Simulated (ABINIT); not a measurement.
A self-consistent single point of BaAlGeH (P3m1, 4 atoms in the cell) with ABINIT

Method: LDA (PW92), norm-conserving pseudopotentials (PseudoDojo nc-sr-04 LDA standard) (plane waves; ABINIT 10.0.3).

Input as run:

```
# BaAlGeH, PseudoDojo nc-sr-04 LDA standard
pp_dirpath "./"
pseudos "Ba.upf, Al.upf, Ge.upf, H.upf"
acell 3*1.0 Angstrom
rprim
         4.4007257049    0.0000000685    0.0000000000
        -2.2003629118    3.8111402213    0.0000000000
         0.0000000000    0.0000000000    5.2721000000
natom 4
ntypat 4
znucl 56 13 32 1
typat 1 2 3 4
xred
         0.3333333333    0.6666666667    0.0990200000
         0.0000000000    0.0000000000    0.6413500000
         0.6666666667    0.3333333333    0.5527400000
         0.0000000000    0.0000000000    0.9728900000
ecut 1061 eV
ixc 7
occopt 3
tsmear 0.00036749
nband 19
kptopt 1
ngkpt 5 5 3
nshiftk 1
shiftk 0 0 0
nstep 50
tolvrs 1.0e-12
prtwf 0
prtden 0
enunit 2
```

Log, with long lists cut:

```
 Symmetries : space group P3 m 1 (#156); Bravais hP (primitive hexag.)

 -outvars: echo values of preprocessed input variables --------
            acell      1.8897261329E+00  1.8897261329E+00  1.8897261329E+00 Bohr
             ecut      3.89910342E+01 Hartree
           enunit           2
              ixc           7
         kptrlatt        5    0    0      0    5    0      0    0    3
          kptrlen      2.98884754E+01
            natom           4
            nband          19
            ngfft          48      48      60
             nkpt          12
            nstep          50
             nsym           6
           ntypat           4
           occopt           3
            rprim      4.4007257049E+00  6.8500000000E-08  0.0000000000E+00
                      -2.2003629118E+00  3.8111402213E+00  0.0000000000E+00
                       0.0000000000E+00  0.0000000000E+00  5.2721000000E+00
          spgroup         156
           tolvrs      1.00000000E-12
           tsmear      3.67490000E-04 Hartree
            typat      1  2  3  4
             xred      3.3333333330E-01  6.6666666670E-01  9.9020000000E-02
                      -3.3333373099E-11  3.3333188062E-11  6.4135000000E-01
                       6.6666666663E-01  3.3333333337E-01  5.5274000000E-01
                      -3.3333373099E-11  3.3333188062E-11  9.7289000000E-01
            znucl       56.00000   13.00000   32.00000    1.00000

== DATASET  1 ==================================================================

 Exchange-correlation functional for the present dataset will be:
  LDA: Perdew-Wang 92 LSD fit to Ceperley-Alder data - ixc=7
 Citation for XC functional:
  J.P.Perdew and Y.Wang, PRB 45, 13244 (1992)

 Real(R)+Recip(G) space primitive vectors, cartesian coordinates (Bohr,Bohr^-1):
 R(1)=  8.3161664  0.0000001  0.0000000  G(1)=  0.1202477  0.0694251  0.0000000
 R(2)= -4.1580833  7.2020113  0.0000000  G(2)= -0.0000000  0.1388501  0.0000000
 R(3)=  0.0000000  0.0000000  9.9628251  G(3)=  0.0000000  0.0000000  0.1003731
 Unit cell volume ucvol=  5.9670473E+02 bohr^3
 Angles (23,13,12)=  9.00000000E+01  9.00000000E+01  1.20000000E+02 degrees

 getcut: wavevector=  0.0000  0.0000  0.0000  ngfft=  48  48  60
         ecut(hartree)=     38.991   => boxcut(ratio)=   2.05339

12 -1012 3 -1 1916                            pspcod,pspxc,lmax,lloc,mmax
     nproj     2     2     2     2

12 -1012 2 -1 1854                            pspcod,pspxc,lmax,lloc,mmax
     nproj     2     2     2     0

12 -1012 2 -1 1524                            pspcod,pspxc,lmax,lloc,mmax
     nproj     2     2     2     0

12 -1012 1 -1 1180                            pspcod,pspxc,lmax,lloc,mmax
     nproj     2     1     0     0

   1.49121894E+03                                ecore*ucvol(ha*bohr**3)

_setup2: Arith. and geom. avg. npw (full set) are    6938.333    6938.322

--- !BeginCycle
solver: {iscf: 7, nstep: 50, nline: 4, wfoptalg: 0, }
tolerances: {tolvrs: 1.00E-12, }
...

     iter   Etot(hartree)      deltaE(h)  residm     vres2
 ETOT  1  -117.68856552721    -1.177E+02 8.211E-01 2.089E+03
 ETOT  2  -119.94866536699    -2.260E+00 2.797E-02 3.284E+03
 ETOT  3  -120.25556666493    -3.069E-01 7.814E-03 6.879E+02
 ETOT  4  -120.32835133404    -7.278E-02 7.609E-03 4.242E+01
 ETOT  5  -120.33282958362    -4.478E-03 2.206E-03 4.698E-01
 ETOT  6  -120.33294668854    -1.171E-04 9.271E-04 1.704E-01
   [... 13 lines left out ...]
 ETOT 20  -120.33298280272    -5.343E-12 3.204E-05 1.148E-09
 ETOT 21  -120.33298280271     4.434E-12 2.967E-05 5.647E-11
 ETOT 22  -120.33298280271     2.842E-13 2.989E-05 7.236E-12
 ETOT 23  -120.33298280271    -6.253E-13 2.757E-05 1.201E-12
 ETOT 24  -120.33298280271     2.558E-12 2.772E-05 2.174E-13

 At SCF step   24       vres2   =  2.17E-13 < tolvrs=  1.00E-12 =>converged.

 Cartesian components of stress tensor (hartree/bohr^3)
  sigma(1 1)=  1.56033910E-04  sigma(3 2)=  0.00000000E+00
  sigma(2 2)=  1.56033910E-04  sigma(3 1)=  0.00000000E+00
  sigma(3 3)=  1.39819926E-04  sigma(2 1)=  3.10727944E-14

 ----iterations are completed or convergence reached----

 reduced coordinates (array xred) for    4 atoms
       0.333333333300      0.666666666700      0.099020000000
      -0.000000000033      0.000000000033      0.641350000000
       0.666666666633      0.333333333367      0.552740000000
      -0.000000000033      0.000000000033      0.972890000000
 cartesian forces (eV/Angstrom) at end:
    1      0.00000000000000     0.00000000000000     0.05604713079130
    2     -0.00000000000000     0.00000000000000    -0.01850767409012
    3      0.00000000000000    -0.00000000000000    -0.01023792404763
    4      0.00000000000000     0.00000000000000    -0.02730153265355
 frms,max,avg= 1.9004393E-02 5.6047131E-02   0.000E+00  0.000E+00  2.444E-07 e/A
 length scales=  1.889726132886  1.889726132886  1.889726132886 bohr
              =  1.000000000000  1.000000000000  1.000000000000 angstroms
 Fermi (or HOMO) energy (hartree) =   0.20352   Average Vxc (hartree)=  -0.35222
 Eigenvalues (hartree) for nkpt=  12  k points:
 kpt#   1, nband= 19, wtk=  0.01333, kpt=  0.0000  0.0000  0.0000 (reduced coord)
  -0.82681   -0.68153   -0.68153   -0.67933   -0.67933   -0.67892   -0.28658   -0.27445
  -0.27445   -0.15506    0.02373    0.15239    0.16590    0.16590    0.21540    0.29707
   0.29707    0.33603    0.33765
      occupation numbers for kpt#   1
   2.00000    2.00000    2.00000    2.00000    2.00000    2.00000    2.00000    2.00000
   2.00000    2.00000    2.00000    2.00000    2.00000    2.00000    0.00000    0.00000
   0.00000    0.00000    0.00000
 prteigrs : prtvol=0 or 1, do not print more k-points.

 Fermi (or HOMO) energy (eV) =   5.53813   Average Vxc (eV)=  -9.58440
 Eigenvalues (   eV  ) for nkpt=  12  k points:
 kpt#   1, nband= 19, wtk=  0.01333, kpt=  0.0000  0.0000  0.0000 (reduced coord)
 -22.49854  -18.54544  -18.54544  -18.48558  -18.48558  -18.47430   -7.79811   -7.46826
  -7.46826   -4.21926    0.64563    4.14675    4.51442    4.51442    5.86124    8.08365
   8.08365    9.14379    9.18780
 prteigrs : prtvol=0 or 1, do not print more k-points.

--- !EnergyTerms
comment             : Components of total free energy in Hartree
kinetic             :  7.47260110869236E+01
hartree             :  3.56687536119592E+01
xc                  : -2.94645479836148E+01
Ewald energy        : -6.92515215672278E+01
psp_core            :  2.49909021637316E+00
local_psp           : -9.25968966794606E+01
non_local_psp       : -4.19138714876623E+01
internal            : -1.20332982802710E+02
'-kT*entropy'       :  2.55142859273216E-16
total_energy        : -1.20332982802710E+02
total_energy_eV     : -3.27442698606331E+03
band_energy         : -9.65825993037530E+00
...

-Cartesian components of stress tensor (GPa)         [Pressure= -4.4317E+00 GPa]
- sigma(1 1)=  4.59067535E+00  sigma(3 2)=  0.00000000E+00
- sigma(2 2)=  4.59067535E+00  sigma(3 1)=  0.00000000E+00
- sigma(3 3)=  4.11364354E+00  sigma(2 1)=  9.14193020E-10

 Calculation completed.
```

The run converged in 24 iterations.

The starting cell comes from a database of computed structures (which also holds hypothetical and non-ambient phases and stackings), without a prior relaxation at this level. Its lattice was rescaled by a random factor within 2.5 % of one. With a pressure of about -4 GPa the cell is away from its equilibrium volume at this level.

Cost on one core of a shared machine: roughly 80 s.
